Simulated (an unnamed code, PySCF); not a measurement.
Series GeXY, Y = methyl, computed as singlets and as triplets. Gas-phase values, no solvent. One relaxed conformer stands for each flexible species; it need not be the lowest. Strings in code marks are SMILES.

Quantity: adiabatic spin-state energy, in kcal/mol. HF references are unrestricted for open shells and restricted for singlets.

Level 1: B3LYP-D3(BJ)/def2-TZVP (PySCF)
Level 2: PBE-D3(BJ)/def2-TZVP // B3LYP-D3(BJ)/def2-TZVP (PySCF)
Level 3: r2SCAN0/cc-pVTZ // B3LYP-D3(BJ)/def2-TZVP (unnamed code)
Level 4: HF/6-31G* // B3LYP-D3(BJ)/def2-TZVP (PySCF)

```tsv
species	level 1	level 2	level 3	level 4
`[CH3][Ge][CH]=O`: multiplicity 3 minus multiplicity 1	17.6	13.7	13.1	9.10
`[CH3][Ge][SH]`: multiplicity 3 minus multiplicity 1	40.0	37.9	32.9	23.6
`[CH3][Ge][AlH2]`: multiplicity 3 minus multiplicity 1	5.30	2.82	-2.80	-7.91
`[CH3][Ge][F]`: multiplicity 3 minus multiplicity 1	47.9	45.8	41.4	32.0
`[BH2][Ge][CH3]`: multiplicity 3 minus multiplicity 1	9.72	6.72	2.65	-1.33
`[CH3][Ge][OH]`: multiplicity 3 minus multiplicity 1	47.1	44.8	40.1	30.8
`[CH3][Ge][CH3]`: multiplicity 3 minus multiplicity 1	31.2	28.6	23.1	13.6
`[CH3][GeH]`: multiplicity 3 minus multiplicity 1	28.5	25.7	19.6	11.3
```
